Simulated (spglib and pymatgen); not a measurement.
Space group P4/mbm (No. 127); a = 7.480 Å, b = 7.480 Å, c = 4.383 Å, α = 90.00°, β = 90.00°, γ = 90.00°

| atom | site | symmetry | x | y | z |
|---|---|---|---|---|---|
| Ce | 4h | m.2m | 0.1790 | 0.3210 | 0.5000 |
| Mg | 2a | 4/m.. | 0.0000 | 0.0000 | 0.0000 |
| Ge | 4g | m.2m | 0.3800 | 0.1200 | 0.0000 |

Task: Describe the stacking of atomic layers parallel to (101) and the surface mesh of an ideal cut.

Result: Surface mesh 7.480 Å × 8.670 Å, angle 90.0°, area 64.85 Å². The stacking repeats (up to a lateral shift) every 3.782 Å. Layers (atoms within 0.1 Å grouped), per mesh:

```
layer  height (Å)  atoms  gap to next (Å)
-----  ----------  -----  ---------------
1            0.00     Ce             0.22
2            0.22     Ge             0.45
3            0.68     Mg             0.45
4            1.13     Ge             0.22
5            1.35     Ce             0.54
6            1.89     Ce             0.22
7            2.11     Ge             0.45
8            2.57     Mg             0.45
9            3.02     Ge             0.22
10           3.24     Ce             0.54
```

Structure: Materials Project mp-22511, relaxed with DFT. Analysis: spglib and pymatgen, 0.01 Å.
